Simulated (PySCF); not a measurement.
Gas-phase reaction: 6 NO + C6H6 → 6 HNCO

Method: PySCF energies plus ideal-gas RRHO corrections (1 bar). The comparison is the NASA 1993 polynomial table, which mixes measured and estimated data. After a fit of one offset per element over all species, the range-separated, M06-2X, PBE0/def2-QZVP and CCSD(T)/def2-TZVPP enthalpies, where run, lie to one side of the table for HNCO (-25 kJ/mol): a fault of the table's entry, another state or a shared error of the levels is possible; this was not checked at source. † marks an energy on the PBE0/def2-TZVP geometry and frequencies; other levels use their own. CCSD(T) freezes the core. 6-31G* has spherical d functions here. Open shells (unrestricted): NO (multiplicity 2, electronic degeneracy 4); the rest are closed-shell singlets. Spin-orbit splitting is ignored; it lowers the true energy and changes the entropy of NO. For this reaction the table lies outside the span of B3LYP, M06-2X, MP2, r2SCAN, ωB97M-V, ωB97X-V in their largest bases here; which side is off was not settled. CCSD(T) isn't extrapolated to the basis-set limit. The harmonic model lacks anharmonicity and excited electronic states, which grow with temperature; levels with a mode under 35 cm⁻¹ are left out. The table's entry may be an old estimate for HNCO (not checked at source).

log10 K (1 bar standard state):

```tsv
T (K)	table	CCSD(T)/def2-SVP†	HF/6-31G*	M06-2X/def2-TZVP†
1000	59.6	58.8	47.4	67.5
1200	48.8	48.2	38.7	55.5
1600	35.2	34.9	27.8	40.3
2000	27.1	26.9	21.3	31.2
2500	20.5	20.4	16.0	23.9
```
Ten kJ in ΔG° is worth 0.52 decades in K at 1000 K and 0.21 at 2500 K.
